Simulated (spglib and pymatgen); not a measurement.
# CrSiTe3 structure problem

This cell was written in a non-standard basis with a shifted origin.

```xyz
10
Lattice="11.6647 -6.1349 7.2488 7.2035 -4.8846 12.2678 5.5239 -5.8923 1.7300" Properties=species:S:1:pos:R:3 pbc="T T T"
Cr    21.2215   -14.9366    17.2613
Cr    12.7242    -7.7415     7.9158
Si    16.3084   -10.7765    11.8579
Si    17.6371   -11.9015    13.3192
Te     6.5509    -4.0284     7.8083
Te    10.6330    -7.8779    12.4220
Te    18.8514   -13.5499    17.7740
Te    14.3632   -10.0233    13.2810
Te     7.9177    -6.5199     4.6473
Te    10.2061    -6.6225     8.3900
```

Determine the space group and list the independent atoms.

Trigonal, point group -3, Pearson symbol hR10; the primitive cell holds 10 atoms. Sites, in one of the equivalent choices of origin:

Space group R-3, hexagonal axes (No. 148); a = b = 6.8305 Å, c = 21.7730 Å, α = β = 90.00°, γ = 120.00°

```csv
atom,site,symmetry,x,y,z
Cr,6c,3.,0.0000,0.0000,0.3338
Si,6c,3.,0.0000,0.0000,0.0522
Te,18f,1,0.3602,0.0019,0.0795
```

Structure: Materials Project mp-3779, relaxed with DFT. Worked out with spglib and pymatgen to 0.01 Å.
